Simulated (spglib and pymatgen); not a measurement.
Total pair distribution g(r) of the ideal crystal, all pairs weighted alike, broadened by a Gaussian of σ = 0.08 Å:

```
r (Å)  g(r)
-----  ----
2.6    0.00
2.7    0.05
2.8    1.12
2.9    5.64
3.0    5.96
3.1    1.32
3.2    0.06
3.3    0.00
3.4    0.00
3.5    0.00
3.6    0.00
3.7    0.00
3.8    0.00
3.9    0.02
4.0    0.56
4.1    4.27
4.2    6.83
4.3    2.29
4.4    0.16
4.5    0.00
4.6    0.00
4.7    0.00
4.8    0.00
4.9    0.07
5.0    1.00
5.1    3.03
5.2    1.92
5.3    0.26
5.4    0.01
5.5    0.00
5.6    0.00
5.7    0.05
5.8    0.64
5.9    1.74
6.0    0.98
```

**Question.** To which candidate does the pair distribution belong?
A) MgSe, F-43m (No. 216), a = b = c = 5.9379 Å, α = β = γ = 90.00°
B) YbSe, Fm-3m (No. 225), a = b = c = 5.9158 Å, α = β = γ = 90.00°
C) YbS, Fm-3m (No. 225), a = b = c = 5.6638 Å, α = β = γ = 90.00°
D) YbO, Fm-3m (No. 225), a = b = c = 4.7491 Å, α = β = γ = 90.00°

**Answer.** B, YbSe, Fm-3m (No. 225), a = b = c = 5.9158 Å, α = β = γ = 90.00°

Other candidates: MgSe, DFT-relaxed, Materials Project mp-13031; YbS, DFT-relaxed, Materials Project mp-1820; YbO, DFT-relaxed, Materials Project mp-1216.

The structure is the DFT-relaxed one (GGA, GGA+U or r2SCAN) of Materials Project entry mp-286. Worked out with spglib and pymatgen to 0.01 Å.
